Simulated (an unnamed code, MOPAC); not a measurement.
Breaking a bond: NH, singlet (an excited spin state: the ground state is a triplet).

- AM1, restricted, heats of formation (MOPAC)
- CASSCF(6,5)/cc-pVTZ (unnamed code)
- FCI = full CI/cc-pVTZ, frozen core in the unnamed code

Energies relative to the lowest point of each curve between 0.85 and 1.22 Å, where full CI is lowest, in kJ/mol:

```csv
R / Å,AM1,"CASSCF(6,5)"
0.89,22.3,57.7
0.97,0.6,10.6
0.99,0.0,5.2
1.14,37.4,12.7
1.22,76.7,36.5
1.29,116.4,62.1
1.50,246.2,144.3
1.62,320.1,187.1
1.99,521.6,281.6
2.26,629.8,317.9
2.97,789.4,348.0
3.45,841.3,352.7
```

Q: Predict the corresponding FCI column.

A: 0.89: 55.0; 0.97: 9.3; 0.99: 4.3; 1.14: 15.8; 1.22: 42.4; 1.29: 71.0; 1.50: 163.7; 1.62: 213.0; 1.99: 325.5; 2.26: 370.3; 2.97: 408.3; 3.45: 412.4 (kJ/mol).

The restricted form behind AM1 keeps the bonding electrons paired and can't separate into open-shell fragments. Also computed but left out beside FCI, since their determinant holds another spin at the minimum (<S²> over 0.7 above the pure value): UHF, UMP2, UCCSD, UCCSD(T), UKS-BLYP, UKS-PBE0, UKS-PBE, UKS-B3LYP/6-31G*, UHF/STO-3G, UKS-LDA (SVWN5)/6-31G*, UHF/3-21G.
